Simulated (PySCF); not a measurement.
Gas-phase reaction: 3 HPO3 + N2 → 3 PO2 + NO2 + NH2OH

Energies from PySCF (xtb for GFN2), thermal terms from the rigid-rotor harmonic-oscillator model, ideal gas at 1 bar. † marks an energy on the PBE0/def2-TZVP geometry and frequencies; other levels use their own. CCSD(T) freezes the core. 6-31G* has spherical d functions here. Open shells (unrestricted): PO2 (multiplicity 2), NO2 (multiplicity 2); the rest are closed-shell singlets. GFN2 has no spin-polarisation term. B3LYP is the form with VWN-RPA correlation. HPO3: computed as isolated molecules; such fragments, hydroxides, amides, oligomers or adducts are transient or little studied in the gas. CCSD(T) isn't extrapolated to the basis-set limit; its ΔH°(298 K) is 1071.8 kJ in def2-SVP and 1216.1 kJ in def2-TZVPP. The harmonic model lacks anharmonicity and excited electronic states, which grow with temperature; levels with a mode under 35 cm⁻¹ are left out. Internal rotation in HPO3, NH2OH is treated as a harmonic vibration of one conformer, which makes the entropy rough.

ΔH° and ΔS° at 298 K: B3LYP/def2-TZVP† 1113 kJ, 208 J/K; CCSD(T)/def2-SVP† 1072 kJ, 208 J/K; CCSD(T)/def2-TZVPP† 1216 kJ, 208 J/K; GFN2-xTB 960 kJ, 203 J/K; HF/6-31G* 1188 kJ, 210 J/K.

### Question
With the heat capacities included, give log10 K (1 bar) at 500, 1400, 1600, 1800, 2000 K from B3LYP/def2-TZVP†, CCSD(T)/def2-SVP†, CCSD(T)/def2-TZVPP†, GFN2-xTB, HF/6-31G*.

### Answer
```
T (K)  B3LYP/def2-TZVP†  CCSD(T)/def2-SVP†  CCSD(T)/def2-TZVPP†  GFN2-xTB  HF/6-31G*
-----  ----------------  -----------------  -------------------  --------  ---------
500              -105.5             -101.2               -116.3     -89.8     -113.2
1400              -31.4              -29.8                -35.2     -26.1      -34.0
1600              -26.3              -24.9                -29.7     -21.7      -28.6
1800              -22.3              -21.2                -25.3     -18.4      -24.3
2000              -19.2              -18.1                -21.9     -15.7      -21.0
```
